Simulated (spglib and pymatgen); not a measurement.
Simulated powder pattern, Co Kα, λ = 1.79026 Å (kinematic, ideal powder, no thermal factors, no anomalous dispersion; the 14 strongest lines at most, above 1 %, up to 2θ = 90°):

```csv
2θ (°),I/Imax (%)
25.81,18
27.01,100
27.38,61
30.33,17
31.50,14
32.31,11
32.46,39
38.50,20
39.19,25
41.21,13
41.45,9.3
42.33,9.6
43.60,8.8
44.75,7.8
```

**Question.** To which candidate does the pattern belong?
A. NaHSO4, P2₁/c (No. 14), a = 5.1883 Å, b = 7.6030 Å, c = 9.4720 Å, α = γ = 90.00°, β = 112.36°
B. RbHSO4, Pc (No. 7), a = 14.6972 Å, b = 4.7832 Å, c = 15.1333 Å, α = γ = 90.00°, β = 119.34°
C. RbHSO4, P2₁/c (No. 14), a = 14.6841 Å, b = 4.6854 Å, c = 15.1483 Å, α = γ = 90.00°, β = 120.69°

**Answer.** B, RbHSO4, Pc (No. 7), a = 14.6972 Å, b = 4.7832 Å, c = 15.1333 Å, α = γ = 90.00°, β = 119.34°

Other candidates: NaHSO4, DFT-relaxed, Materials Project mp-634378; RbHSO4, DFT-relaxed, Materials Project mp-1195896.

Coordinates from mp-707377 of the Materials Project (computed, not measured). Analysis: spglib and pymatgen, 0.01 Å.
